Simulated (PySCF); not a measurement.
Gas-phase reaction: C₂F₄ + 2 C₆H₆ ⇌ 4 C₂HF + 2 C₃H₄ (propyne)

Computed with PySCF and rigid-rotor harmonic-oscillator thermochemistry at 1 bar. 'Table' is the NASA 1993 thermochemical table (part measured, part estimated). After a fit of one offset per element over all species, the range-separated, M06-2X, PBE0/def2-QZVP and CCSD(T)/def2-TZVPP enthalpies, where run, lie to one side of the table for C₂F₄ (-34 kJ/mol), C₂HF (-20 kJ/mol): a fault of the table's entry, another state or a shared error of the levels is possible; this was not checked at source. † marks an energy on the PBE0/def2-TZVP geometry and frequencies. MP2 freezes the core. All species are closed-shell singlets. MP2 isn't extrapolated to the basis-set limit. The table's entry may be an old estimate for C₂F₄, C₂HF (not checked at source).

```
level               ΔH°(298 K), kJ
------------------  --------------
table                       1364.0
MP2/def2-TZVPP†                [?]
PBE/def2-TZVP†              1354.9
r2SCAN/def2-TZVP†           1408.8
LDA/def2-TZVP†              1551.5
ωB97M-V/def2-TZVP†             [?]
ωB97X-V/def2-TZVP†             [?]
```

Some entries are withheld; supply them.


- MP2/def2-TZVPP†, ΔH°(298 K), kJ: 1332.6
- ωB97M-V/def2-TZVP†, ΔH°(298 K), kJ: 1333.7
- ωB97X-V/def2-TZVP†, ΔH°(298 K), kJ: 1373.8
